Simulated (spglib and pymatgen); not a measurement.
```yaml
crystal:
  lattice:
    - [4.04110, -2.61990, 0.00000]
    - [4.04110, 2.61990, 0.00000]
    - [-0.27213, 0.00000, 7.37437]
  atoms:
    - { symbol: Cr, position: [0.00000, 0.00000, 0.00000] }
    - { symbol: Ag, position: [0.00000, 0.00000, 0.50000] }
    - { symbol: S, position: [0.36355, 0.36355, 0.21340] }
    - { symbol: S, position: [0.63645, 0.63645, 0.78660] }
    - { symbol: O, position: [0.29032, 0.29032, 0.39037] }
    - { symbol: O, position: [0.70968, 0.70968, 0.60963] }
    - { symbol: O, position: [0.24029, 0.70601, 0.19720] }
    - { symbol: O, position: [0.75971, 0.29399, 0.80280] }
    - { symbol: O, position: [0.29399, 0.75971, 0.80280] }
    - { symbol: O, position: [0.70601, 0.24029, 0.19720] }
    - { symbol: O, position: [0.24335, 0.24335, 0.05567] }
    - { symbol: O, position: [0.75665, 0.75665, 0.94433] }
```

Task: Give the reciprocal lattice vectors (with 2π) and the volume of the Brillouin zone.

Result: rows in 1/Å:
```
 0.7774  -1.1991   0.0287
 0.7774   1.1991   0.0287
 0.0000   0.0000   0.8520
```

Zone volume 1.589 Å⁻³.

Task: Reduce the Γ-centred 8×8×5 Monkhorst–Pack mesh by symmetry and time reversal: how many points are left?

Result: 93 of 320.

Coordinates from mp-1213773 of the Materials Project (computed, not measured). Analysis: spglib and pymatgen, 0.01 Å.
